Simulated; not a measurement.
# Lattice and modes of PbTe(1−x)Se(x) (rocksalt type start)

Aim: how do volume, mixing energy and zone-centre response change with x in PbTe(1−x)Se(x) (rocksalt type start)?

Calculated with an electronic-structure code; DFT LDA, scalar-relativistic, plane waves, PAW; PAW set soft_1.

This is a report of a sequence of runs, with most program output left out.

In doubt: the program warns that the response may not be converged on this k-mesh (step 4), which bears on the force constants and all frequencies.

### 1. The starting structure

The structure is cubic, space group Fm-3m (No. 225). The conventional cell has a = 6.460 Å, b = 6.460 Å, c = 6.460 Å, α = 90.00°, β = 90.00°, γ = 90.00°. Te has 6 Pb at 3.23 Å nearest. Pb has 6 Te at 3.23 Å nearest. Farther neighbours and most contacts between anions are not listed.

### 2. First relaxation: x = 0

The cell for x = 0 and its atoms are relaxed from a typed start.

input.yaml

```yaml
crystal:
  lattice:
    - [6.46, 0.0, 0.0]
    - [0.0, 6.46, 0.0]
    - [0.0, 0.0, 6.46]
  atoms:
    - { symbol: Te, position: [0.5, 0.5, 0.5] }
    - { symbol: Te, position: [0.0, 0.0, 0.5] }
    - { symbol: Te, position: [0.0, 0.5, 0.0] }
    - { symbol: Te, position: [0.5, 0.0, 0.0] }
    - { symbol: Pb, position: [0.0, 0.0, 0.0] }
    - { symbol: Pb, position: [0.5, 0.5, 0.0] }
    - { symbol: Pb, position: [0.5, 0.0, 0.5] }
    - { symbol: Pb, position: [0.0, 0.5, 0.5] }
kpoints:
  mp_grid: { grid: [6, 6, 6] }
hamiltonian:
  xc: lda
  pseudopotentials: { kind: paw, paw: { folder: soft_1 }, xc_functional: pbe }
scf:
  occupations: { method: gaussian, width: 0.02 }
output:
  forces: true
  stress: true
  eigenvalues: true
relax:
  adjacent_minimum: "off"
  f_tol: 0.004
  max_steps: 80
  cell: { stress_tol: 0.04 }
```

Command:

```console
> dft run input.yaml --threads 4 --pin off --max-ram 16384MiB --backend cpu --events-out ev --progress --plain --runs-dir out
```

It took 32 s on 4 threads of Arm Neoverse V1, shared host; peak memory 0.88 GiB.

Step by step:

```
step  energy less that of the first step (eV)  largest force component (eV/Å)  pressure (GPa)  volume (Å³)
   1                                   0.0000                          0.0000           -1.66       269.59
   2                                  -0.0368                          0.0000            1.11       254.24
   3                                  -0.0543                          0.0000           -0.07       260.19
   4                                  -0.0545                          0.0000            0.00       259.83
  5*                                  -0.0524                          0.0000           -0.01       259.83
```

Relaxation steps marked * repeat the geometry before them on a plane-wave basis chosen anew for their cell, so energy and pressure can jump there.

The run keeps the 192 symmetry operations that it works with, so distortions that break them were not tested.

```csv
"conventional cell, symmetrised",before,after,change
a (Å),6.460,6.381,-1.2 %
b (Å),6.460,6.381,-1.2 %
c (Å),6.460,6.381,-1.2 %
volume (Å³/atom),33.70,32.48,-3.6 %
```

Numbers from this step:

| Item | Value |
| --- | --- |
| pressure | -0.005550 GPa |
| gap on the k-mesh | 0.5762 eV |
| volume per atom | 32.48 Å³ |

The relaxation ends at 32.48 Å³/atom.

The cell shrank by 3.6 % in volume.

### 3. A member of the series: x = 0

The relaxation for x = 0 is finished with tight tolerances.

input.yaml, the sections that differ from step 2:

```yaml
crystal:
  lattice:
    - [6.3810806479, 0.0, 0.0]
    - [0.0, 6.3810806479, 0.0]
    - [0.0, 0.0, 6.3810806479]
  atoms:
    - { symbol: Te, position: [0.5, 0.5, 0.5] }
    - { symbol: Te, position: [0.0, 0.0, 0.5] }
    - { symbol: Te, position: [0.0, 0.5, 0.0] }
    - { symbol: Te, position: [0.5, 0.0, 0.0] }
    - { symbol: Pb, position: [0.0, 0.0, 0.0] }
    - { symbol: Pb, position: [0.5, 0.5, 0.0] }
    - { symbol: Pb, position: [0.5, 0.0, 0.5] }
    - { symbol: Pb, position: [0.0, 0.5, 0.5] }
scf:
  occupations: { method: fixed }
relax:
  adjacent_minimum: "off"
  f_tol: 0.001
  max_steps: 60
  cell: { stress_tol: 0.01 }
# kpoints, hamiltonian, output: as in step 2
```

Elapsed: 14 s, on 4 threads; peak memory 0.82 GiB.

Little changed from the start: no atom moved by 0.005 Å and no cell edge by 0.1 %.

The forces vanish by symmetry.

### 4. Modes of this member: x = 0

The zone-centre modes follow for x = 0, with the response to a field. This cell is a multiple of the primitive cell of the parent lattice, whose zone-edge modes fold onto its centre.

input.yaml, as its differences from that of step 3:

```diff
@@ -22,9 +22,6 @@
 output:
-  forces: true
-  stress: true
   eigenvalues: true
-relax:
-  adjacent_minimum: "off"
-  f_tol: 0.001
-  max_steps: 60
-  cell: { stress_tol: 0.01 }
+phonons:
+  method: dfpt
+  dielectric: true
+  rigid_motions: translations
```

Wall time 3.6 min (4 threads); peak memory 3.1 GiB; 14 min of CPU time.

Numbers from this step:

```yaml
sum_rule_residual_before_enforcement: 1.82e-4 eV/Å²
miss_of_the_charge_sum_rule: 0.1042 e
estimated_error_of_the_dielectric_tensor: 2.208
estimated_error_of_the_born_charges: 0.4327 e
mean_high_frequency_dielectric_constant: 32.60
largest_born_charge_third_of_the_trace: -6.055 e
mean_static_dielectric_constant: 198.2
top_of_the_zone_centre_spectrum_with_the_field: 113.6 cm⁻¹
highest_mode_at_the_zone_centre_of_this_cell_no_lo_to_term: 84.56 cm⁻¹
lowest_mode_at_the_zone_centre_of_this_cell_translations_apart: 25.17 cm⁻¹
```

Without the LO-TO term. Patterns of degenerate modes are one choice out of their space. Modes at Γ, with each element's share of the kinetic energy:

```
mode  frequency (cm⁻¹)  Te %  Pb %
   1               0.0    38    62
   2               0.0    38    62
   3               0.0    38    62
   4              25.2    19    81
   5              25.2    19    81
   6              25.2    19    81
   7              25.2    19    81
   8              25.2    19    81
   9              25.2    19    81
  10              33.9    16    84
  11              33.9    16    84
  12              33.9    16    84
  13              46.1    62    38
  14              46.1    62    38
  15              46.1    62    38
  16              75.7    81    19
  17              75.7    81    19
  18              75.7    81    19
  19              75.7    81    19
  20              75.7    81    19
  21              75.7    81    19
  22              84.6    84    16
  23              84.6    84    16
  24              84.6    84    16
```

Displacements in mode 7 (25.2 cm⁻¹), the largest set to 1:
```
Te1  0.01  0.20 -0.61
Te2 -0.33  0.31  0.61
Te3  0.33 -0.20 -0.16
Te4 -0.01 -0.31  0.16
Pb5 -0.02 -0.32  1.00
Pb6  0.54 -0.51 -1.00
Pb7 -0.54  0.32  0.26
Pb8  0.02  0.51 -0.26
```

Displacements in mode 18 (75.7 cm⁻¹), the largest set to 1:
```
Te1  0.00 -0.16 -0.53
Te2 -0.03  0.03  0.53
Te3  0.03  0.16  1.00
Te4  0.00 -0.03 -1.00
Pb5  0.00 -0.06 -0.20
Pb6 -0.01  0.01  0.20
Pb7  0.01  0.06  0.38
Pb8  0.00 -0.01 -0.38
```

Levels of the cell without the LO-TO term. Infrared lines, with heights relative to the strongest:

| position (cm⁻¹) | relative intensity |
| --- | --- |
| 25 | 0.0 |
| 34 | 0.0 |
| 46 | 100 |
| 76 | 0.0 |
| 85 | 0.0 |

Without the field, and with the three translations set apart, the lowest mode of the cell is real, 25.2 cm⁻¹, and the highest lies at 84.6 cm⁻¹.

The log warns of the k mesh: “the force constants stand on the 6×6×6 k-mesh, whose period is 8.39 times the interband length at k = (0.3333, -0.5000, -0.5000), direct gap 1.289 eV, under 14: take them and everything formed from them as unconverged”. So the frequencies of this run count as unconverged too.

### 5. First relaxation: x = 1

The cell for x = 1 and its atoms are relaxed from a typed start.

System of this step: PbSe. The structure is cubic, space group Fm-3m (No. 225). The conventional cell has a = 6.120 Å, b = 6.120 Å, c = 6.120 Å, α = 90.00°, β = 90.00°, γ = 90.00°. Nearest to Se lie 6 Pb at 3.06 Å. Nearest to Pb lie 6 Se at 3.06 Å. Farther neighbours and most contacts between anions are not listed.

input.yaml

```yaml
crystal:
  lattice:
    - [6.12, 0.0, 0.0]
    - [0.0, 6.12, 0.0]
    - [0.0, 0.0, 6.12]
  atoms:
    - { symbol: Se, position: [0.5, 0.5, 0.5] }
    - { symbol: Se, position: [0.0, 0.0, 0.5] }
    - { symbol: Se, position: [0.0, 0.5, 0.0] }
    - { symbol: Se, position: [0.5, 0.0, 0.0] }
    - { symbol: Pb, position: [0.0, 0.0, 0.0] }
    - { symbol: Pb, position: [0.5, 0.5, 0.0] }
    - { symbol: Pb, position: [0.5, 0.0, 0.5] }
    - { symbol: Pb, position: [0.0, 0.5, 0.5] }
kpoints:
  mp_grid: { grid: [6, 6, 6] }
hamiltonian:
  xc: lda
  pseudopotentials: { kind: paw, paw: { folder: soft_1 }, xc_functional: pbe }
scf:
  occupations: { method: gaussian, width: 0.02 }
output:
  forces: true
  stress: true
  eigenvalues: true
relax:
  adjacent_minimum: "off"
  f_tol: 0.004
  max_steps: 80
  cell: { stress_tol: 0.04 }
```

It took 28 s on 4 threads; peak memory 0.8 GiB.

Step by step:

```csv
step,energy less that of the first step (eV),largest force component (eV/Å),pressure (GPa),volume (Å³)
1,0.0000,0.0000,-2.06,229.22
2,-0.0232,0.0000,1.82,213.91
3,-0.0589,0.0000,-0.07,220.82
4,-0.0590,0.0000,0.00,220.57
5*,-0.0577,0.0000,0.00,220.57
```

Relaxation steps marked * repeat the geometry before them on a plane-wave basis chosen anew for their cell, so energy and pressure can jump there.

Forces are held to the 192 operations that the run works with; a distortion that breaks them can't arise in this run.

```
conventional cell, symmetrised  before  after  change
                         a (Å)   6.120  6.042  -1.3 %
                         b (Å)   6.120  6.042  -1.3 %
                         c (Å)   6.120  6.042  -1.3 %
              volume (Å³/atom)   28.65  27.57  -3.8 %
```

Final coordinates:

```xyz
8
Lattice="6.0420 0.0000 0.0000 0.0000 6.0420 0.0000 0.0000 0.0000 6.0420" Properties=species:S:1:pos:R:3 pbc="T T T"
Se    3.0210    3.0210    3.0210
Se    0.0000    0.0000    3.0210
Se    0.0000    3.0210    0.0000
Se    3.0210    0.0000    0.0000
Pb    0.0000    0.0000    0.0000
Pb    3.0210    3.0210    0.0000
Pb    3.0210    0.0000    3.0210
Pb    0.0000    3.0210    3.0210
```

The relaxation ends at 27.57 Å³/atom.

### 6. Relaxation of a member: x = 1

The relaxation for x = 1 is finished with tight tolerances.

input.yaml, as its differences from that of step 5:

```diff
@@ -2,5 +2,5 @@
   lattice:
-    - [6.12, 0.0, 0.0]
-    - [0.0, 6.12, 0.0]
-    - [0.0, 0.0, 6.12]
+    - [6.0420336911, 0.0, 0.0]
+    - [0.0, 6.0420336911, 0.0]
+    - [0.0, 0.0, 6.0420336911]
   atoms:
@@ -27,4 +27,4 @@
   adjacent_minimum: "off"
-  f_tol: 0.004
-  max_steps: 80
-  cell: { stress_tol: 0.04 }
+  f_tol: 0.001
+  max_steps: 60
+  cell: { stress_tol: 0.01 }
```

Wall time 13 s (4 threads); peak memory 0.81 GiB.

Little changed from the start: no atom moved by 0.005 Å and no cell edge by 0.1 %.

The forces vanish by symmetry.

### 7. Zone-centre modes of the member: x = 1

The zone-centre modes follow for x = 1. This cell is a multiple of the primitive cell of the parent lattice, whose zone-edge modes fold onto its centre.

input.yaml, as its differences from that of step 6:

```diff
@@ -22,9 +22,4 @@
 output:
-  forces: true
-  stress: true
   eigenvalues: true
-relax:
-  adjacent_minimum: "off"
-  f_tol: 0.001
-  max_steps: 60
-  cell: { stress_tol: 0.01 }
+phonons:
+  method: dfpt
```

It took 79 s on 4 threads; peak memory 2.2 GiB.

Without the LO-TO term. Patterns of degenerate modes are one choice out of their space. The modes at Γ (shares of kinetic energy by element, %):

| mode | frequency (cm⁻¹) | Se % | Pb % |
| --- | --- | --- | --- |
| 1 | 0.0 | 28 | 72 |
| 2 | 0.0 | 28 | 72 |
| 3 | 0.0 | 28 | 72 |
| 4 | 16.5 | 72 | 28 |
| 5 | 16.5 | 72 | 28 |
| 6 | 16.5 | 72 | 28 |
| 7 | 31.9 | 14 | 86 |
| 8 | 31.9 | 14 | 86 |
| 9 | 31.9 | 14 | 86 |
| 10 | 31.9 | 14 | 86 |
| 11 | 31.9 | 14 | 86 |
| 12 | 31.9 | 14 | 86 |
| 13 | 48.2 | 41 | 59 |
| 14 | 48.2 | 41 | 59 |
| 15 | 48.2 | 41 | 59 |
| 16 | 56.5 | 59 | 41 |
| 17 | 56.5 | 59 | 41 |
| 18 | 56.5 | 59 | 41 |
| 19 | 82.2 | 86 | 14 |
| 20 | 82.2 | 86 | 14 |
| 21 | 82.2 | 86 | 14 |
| 22 | 82.2 | 86 | 14 |
| 23 | 82.2 | 86 | 14 |
| 24 | 82.2 | 86 | 14 |

Displacements in mode 5 (16.5 cm⁻¹), the largest set to 1:
```
Se1  1.00  0.13 -0.03
Se2  1.00  0.13 -0.03
Se3  1.00  0.13 -0.03
Se4  1.00  0.13 -0.03
Pb5 -0.38 -0.05  0.01
Pb6 -0.38 -0.05  0.01
Pb7 -0.38 -0.05  0.01
Pb8 -0.38 -0.05  0.01
```

Displacements in mode 22 (82.2 cm⁻¹), the largest set to 1:
```
Se1  0.06  0.20  1.00
Se2  0.44 -0.03 -1.00
Se3 -0.44 -0.20  0.00
Se4 -0.06  0.03  0.00
Pb5  0.01  0.05  0.25
Pb6  0.11 -0.01 -0.25
Pb7 -0.11 -0.05  0.00
Pb8 -0.01  0.01  0.00
```

Without the field, and with the three translations set apart, the lowest mode of the cell is real, 16.5 cm⁻¹, and the highest lies at 82.2 cm⁻¹.

### 8. First relaxation: x = 0.75

The cell for x = 0.75 and its atoms are relaxed from a typed start.

System of this step: TePb4Se3. It takes space group Pm-3m (No. 221, cubic). Conventional cell: a = 6.205 Å, b = 6.205 Å, c = 6.205 Å, α = 90.00°, β = 90.00°, γ = 90.00°. Nearest to Se lie 6 Pb at 3.10 Å. Nearest to Te lie 6 Pb at 3.10 Å. Nearest to Pb lie 2 Te at 3.10 Å and 4 Se at 3.10 Å. Nearest to Pb lie 6 Se at 3.10 Å. Farther neighbours and most contacts between anions are not listed.

input.yaml, the sections that differ from step 7:

```yaml
crystal:
  lattice:
    - [6.205, 0.0, 0.0]
    - [0.0, 6.205, 0.0]
    - [0.0, 0.0, 6.205]
  atoms:
    - { symbol: Se, position: [0.5, 0.5, 0.5] }
    - { symbol: Se, position: [0.0, 0.0, 0.5] }
    - { symbol: Se, position: [0.0, 0.5, 0.0] }
    - { symbol: Te, position: [0.5, 0.0, 0.0] }
    - { symbol: Pb, position: [0.0, 0.0, 0.0] }
    - { symbol: Pb, position: [0.5, 0.5, 0.0] }
    - { symbol: Pb, position: [0.5, 0.0, 0.5] }
    - { symbol: Pb, position: [0.0, 0.5, 0.5] }
output:
  forces: true
  stress: true
  eigenvalues: true
relax:
  adjacent_minimum: "off"
  f_tol: 0.004
  max_steps: 80
  cell: { stress_tol: 0.04 }
# kpoints, hamiltonian, scf: as in step 7
# phonons: removed
```

The job ended after 33 s (4 threads; peak memory 0.86 GiB).

Relaxation path:

```csv
step,energy less that of the first step (eV),largest force component (eV/Å),pressure (GPa),volume (Å³)
1,0.0000,0.0000,-1.69,238.91
2,-0.0242,0.0000,1.36,225.60
3,-0.0450,0.0000,-0.10,231.33
4,-0.0452,0.0000,0.00,230.92
5*,-0.0439,0.0000,-0.01,230.92
```

Relaxation steps marked * repeat the geometry before them on a plane-wave basis chosen anew for their cell, so energy and pressure can jump there.

Forces are held to the 48 operations that the run works with; a distortion that breaks them can't arise in this run.

```csv
"conventional cell, symmetrised",before,after,change
a (Å),6.205,6.135,-1.1 %
b (Å),6.205,6.135,-1.1 %
c (Å),6.205,6.135,-1.1 %
volume (Å³/atom),29.86,28.87,-3.3 %
```

The relaxed structure:

```
Se Te Pb
1.0
     6.13511    0.00000    0.00000
     0.00000    6.13511    0.00000
     0.00000    0.00000    6.13511
Se Te Pb
3 1 4
Direct
  0.50000 0.50000 0.50000
  0.00000 0.00000 0.50000
  0.00000 0.50000 0.00000
  0.50000 0.00000 0.00000
  0.00000 0.00000 0.00000
  0.50000 0.50000 0.00000
  0.50000 0.00000 0.50000
  0.00000 0.50000 0.50000
```

The relaxation ends at 28.87 Å³/atom.

### 9. A member of the series: x = 0.75

The relaxation for x = 0.75 is finished with tight tolerances.

input.yaml, as its differences from that of step 8:

```diff
@@ -2,5 +2,5 @@
   lattice:
-    - [6.205, 0.0, 0.0]
-    - [0.0, 6.205, 0.0]
-    - [0.0, 0.0, 6.205]
+    - [6.1351072813, 0.0, 0.0]
+    - [0.0, 6.1351072813, 0.0]
+    - [0.0, 0.0, 6.1351072813]
   atoms:
@@ -27,4 +27,4 @@
   adjacent_minimum: "off"
-  f_tol: 0.004
-  max_steps: 80
-  cell: { stress_tol: 0.04 }
+  f_tol: 0.001
+  max_steps: 60
+  cell: { stress_tol: 0.01 }
```

Elapsed: 14 s, on 4 threads; peak memory 0.85 GiB; 55 s of CPU time.

Little changed from the start: no atom moved by 0.005 Å and no cell edge by 0.1 %.

The forces vanish by symmetry.

### 10. Zone-centre modes of the member: x = 0.75

The zone-centre modes follow for x = 0.75. This cell is a multiple of the primitive cell of the parent lattice, whose zone-edge modes fold onto its centre.

input.yaml, as its differences from that of step 9:

```diff
@@ -22,9 +22,4 @@
 output:
-  forces: true
-  stress: true
   eigenvalues: true
-relax:
-  adjacent_minimum: "off"
-  f_tol: 0.001
-  max_steps: 60
-  cell: { stress_tol: 0.01 }
+phonons:
+  method: dfpt
```

It took 4.8 min on 4 threads; peak memory 3.3 GiB.

Without the LO-TO term. Patterns of degenerate modes are one choice out of their space. Modes at Γ, with each element's share of the kinetic energy (negative means imaginary):

```csv
mode,frequency (cm⁻¹),symmetry,Se %,Te %,Pb %
1,-13.9,T1u,12,29,58
2,-13.9,T1u,12,29,58
3,-13.9,T1u,12,29,58
4,0.0,acoustic,20,11,69
5,0.0,acoustic,20,11,69
6,0.0,acoustic,20,11,69
7,22.4,T2u,4,0,96
8,22.4,T2u,4,0,96
9,22.4,T2u,4,0,96
10,38.9,T1u,3,0,97
11,38.9,T1u,3,0,97
12,38.9,T1u,3,0,97
13,48.4,T1u,63,3,34
14,48.4,T1u,63,3,34
15,48.4,T1u,63,3,34
16,73.4,T2u,96,0,4
17,73.4,T2u,96,0,4
18,73.4,T2u,96,0,4
19,76.9,T1u,96,1,3
20,76.9,T1u,96,1,3
21,76.9,T1u,96,1,3
22,102.5,T1u,6,56,38
23,102.5,T1u,6,56,38
24,102.5,T1u,6,56,38
```

Displacements in mode 3 (-13.9 cm⁻¹), the largest set to 1:
```
Se1 -0.06 -0.07  0.37
Se2 -0.04 -0.12  0.37
Se3 -0.04 -0.07  0.64
Te4 -0.10 -0.18  1.00
Pb5 -0.05  0.10 -0.56
Pb6  0.06 -0.10 -0.56
Pb7  0.06  0.10  0.53
Pb8  0.06  0.10 -0.56
```

Displacements in mode 23 (102.5 cm⁻¹), the largest set to 1:
```
Se1  0.00  0.01 -0.18
Se2  0.00  0.01 -0.18
Se3  0.00  0.01 -0.32
Te4  0.00 -0.03  1.00
Pb5  0.00  0.00  0.11
Pb6  0.00  0.02  0.11
Pb7  0.00  0.00 -0.63
Pb8  0.00  0.00  0.06
```

Without the field, and with the three translations set apart, the lowest mode of the cell is imaginary, 13.9i cm⁻¹, so the energy falls along it, and the highest lies at 102.5 cm⁻¹.

For the highest mode at the zone centre of this cell (no LO-TO term), step 7 gave 82.2 cm⁻¹; this run, with TePb4Se3 and x 0.75, gives 102 cm⁻¹ (+25 %).

### 11. All members side by side

The members are set side by side, also those not shown above.

One ordering for each x; the mixing energy is counted from the straight line between the two end members; imaginary frequencies occur in the series. Cells along the composition range:

```csv
x,space group,mixing energy (meV/atom),volume (Å³/atom),first cell vector (Å),third cell vector (Å),gap on mesh (eV)
0,Fm-3m,0,32.48,6.381,6.381,0.5763
0.25,Pm-3m,24.75,31.34,6.305,6.305,0.07505
0.75,Pm-3m,28.33,28.86,6.135,6.135,0.07795
1,Fm-3m,0,27.57,6.042,6.042,0.05699
```

Levels at the zone centre of the cell, translations apart; modes folded in from the zone edge are among them, so a column need not follow one mode; no LO-TO term but where the field is named; imaginary frequencies occur in the series. Zone-centre values along the composition range:

| x | lowest level (cm⁻¹) | highest level (cm⁻¹) |
| --- | --- | --- |
| 0 | 25.17 | 84.56 |
| 0.25 | -37.39 | 94.13 |
| 0.75 | -13.86 | 102.5 |
| 1 | 16.5 | 82.19 |

### 12. Summary of results

- members: 4
- highest level (no LO-TO term), x = 0: 84.56 cm⁻¹
- highest level (no LO-TO term), x = 1: 82.19 cm⁻¹

**Reading.** The volume departs from the straight line between the end members by at most +0.27 %, at x = 0.25. The mixing energy is largest in size at x = 0.75, +28.3 meV/atom, so these ordered cells lie above the separated end members at zero temperature. The steps in x are uneven, as some compositions were not run. The gap on the mesh runs between 0.06 and 0.58 eV, at a semilocal level and read in the zone of the supercell. A cell of 8 atoms repeats one ordering, while a real alloy is disordered, so its lines broaden and gaps and mixing energies differ. A mode is imaginary at x = 0.25 and 0.75, where the cell is not a minimum and its energy is an upper bound. With the field response the log warns that the k mesh is coarse for the force constants too, so the frequencies are to be taken as unconverged. These are harmonic frequencies at zero temperature: anharmonic shifts, linewidths and thermal expansion are left out. Spin-orbit coupling is left out, which can matter for the heavy elements here. In at least one run the field response is not settled by the k meshes in reach, so its dielectric tensor, Born charges and longitudinal modes are rough. The PAW files were made for PBE; the program adapts parts of them to the functional of the run, but their partial waves stay those of PBE, an approximation that was not tested in this session. A gap under 0.15 eV occurs in the series; such members run without the field response, and their modes can depend on mesh and smearing.

[Logs are printed without paths, hosts, clocks, repeated set-up lines and the standing remarks that a program may print on its own settings, such as how far it seeks lower states.]

[Hosts, paths, dates, database ids (printed as entryN), source tags and the programs' standing remarks are cut or masked in the printed files.]
